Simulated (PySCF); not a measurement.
Gas-phase reaction: 3 CH3NH2 + HCN → 4 NH3 + 4 CH

Energies from PySCF (xtb for GFN2), thermal terms from the rigid-rotor harmonic-oscillator model, ideal gas at 1 bar. † marks an energy on the PBE0/def2-TZVP geometry and frequencies; other levels use their own. 6-31G* has spherical d functions here. Open shells (unrestricted): CH (multiplicity 2); the rest are closed-shell singlets. GFN2 has no spin-polarisation term. Spin-orbit splitting is ignored; it lowers the true energy and changes the entropy of CH. B3LYP is the form with VWN-RPA correlation. Warning, spin contamination: CH (BLYP/def2-TZVP†, M06-2X/def2-TZVP†, PBE/def2-SVP, PBE0/def2-SVP†, PBE0/def2-TZVP, r2SCAN/def2-TZVP†, LDA/def2-TZVP†).

```
level              ΔH°(298 K), kJ
-----------------  --------------
B3LYP/6-31G*                    …
BLYP/def2-TZVP†              2097
GFN2-xTB                        …
M06-2X/def2-TZVP†            2180
PBE/def2-SVP                 2339
PBE0/def2-SVP†               2288
PBE0/def2-TZVP                  …
r2SCAN/def2-TZVP†            2173
LDA/def2-TZVP†                  …
```

Complete the blanks.


- B3LYP/6-31G*, ΔH°(298 K), kJ: 2212
- GFN2-xTB, ΔH°(298 K), kJ: 2637
- PBE0/def2-TZVP, ΔH°(298 K), kJ: 2201
- LDA/def2-TZVP†, ΔH°(298 K), kJ: 2551
